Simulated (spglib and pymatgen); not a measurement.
Simulated powder pattern, Cu Kα1, λ = 1.54056 Å (kinematic, ideal powder, no thermal factors, no anomalous dispersion; the 14 strongest lines at most, above 1 %, up to 2θ = 90°):

| 2θ (°) | I/Imax (%) |
|---|---|
| 18.92 | 11 |
| 29.40 | 31 |
| 30.36 | 7.0 |
| 35.62 | 14 |
| 36.02 | 100 |
| 38.38 | 52 |
| 53.36 | 17 |
| 55.40 | 18 |
| 63.17 | 9.2 |
| 63.96 | 6.8 |
| 67.62 | 8.1 |
| 67.87 | 30 |
| 68.15 | 11 |
| 82.20 | 5.5 |

### Question
Pick the candidate that matches the pattern.
(A) YbInRh, Pnma (No. 62), a = 7.2255 Å, b = 4.1922 Å, c = 8.5299 Å, α = β = γ = 90.00°
(B) YbIn2Pt, Cmcm (No. 63), a = 4.4043 Å, b = 10.2994 Å, c = 8.0882 Å, α = β = γ = 90.00°
(C) Yb(GeRh)2, I4/mmm (No. 139), a = b = 4.1670 Å, c = 10.3836 Å, α = β = γ = 90.00°
(D) YbIn5Rh, P4/mmm (No. 123), a = b = 4.6871 Å, c = 7.5550 Å, α = β = γ = 90.00°

### Answer
D, YbIn5Rh, P4/mmm (No. 123), a = b = 4.6871 Å, c = 7.5550 Å, α = β = γ = 90.00°

Other candidates: YbIn2Pt, DFT-relaxed, Materials Project mp-1078504; Yb(GeRh)2, DFT-relaxed, Materials Project mp-567427; YbInRh, DFT-relaxed, Materials Project mp-11102.

Structure: Materials Project mp-11100, relaxed with DFT. Worked out with spglib and pymatgen to 0.01 Å.
